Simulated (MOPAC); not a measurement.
MOPAC input (AM1):

```
AM1 1SCF GEO-OK AUX(PRECISION=9) THREADS=1
C3H8O

O     0.03473276 1    1.37121049 1   -0.15560271 1
C    -0.00200346 1    0.03729429 1    0.36420643 1
H     0.87645921 1    1.77193603 1    0.08647695 1
H     0.00910207 1    0.07921401 1    1.46234454 1
C    -1.31970711 1   -0.56309653 1   -0.08808575 1
C     1.19986002 1   -0.76878590 1   -0.10984398 1
H    -1.35501537 1   -0.61456154 1   -1.17813230 1
H     1.21076781 1   -0.82473828 1   -1.20020714 1
H    -2.15396266 1    0.04997558 1    0.25341600 1
H     2.13534819 1   -0.30892154 1    0.21970999 1
H    -1.44042888 1   -1.57076510 1    0.31269607 1
H     1.17097078 1   -1.78429425 1    0.29085725 1
```

Question: What heat of formation does the run end on, and which ionisation energy by Koopmans theorem?

Answer: -65.94 kcal/mol; 10.94 eV.
